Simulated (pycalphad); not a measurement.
CALPHAD calculation (pycalphad, COST 507 light-alloy database (1999)), 1 atm. The data set is of 1999 and partly superseded. Diffusion is slow at the low end, where real alloys seldom reach equilibrium.

**Question.** How does the equilibrium phase assembly of Y-58.56Cu (at.%) change on cooling from 1950 K to 500 K?

**Answer.** 
```
T (K)   phases above  phases below
------  ------------  ------------
1149.2        liquid  CUY + liquid
1112.8  CUY + liquid  CU2Y_R + CUY
```
Changes were sought between steps of 50 K, so a narrower field can be missed.

Database names, with the compositions (at.%) that they take in these runs: CU2Y_R: Cu 67 Y 33; CUY: Y 50 Cu 50.
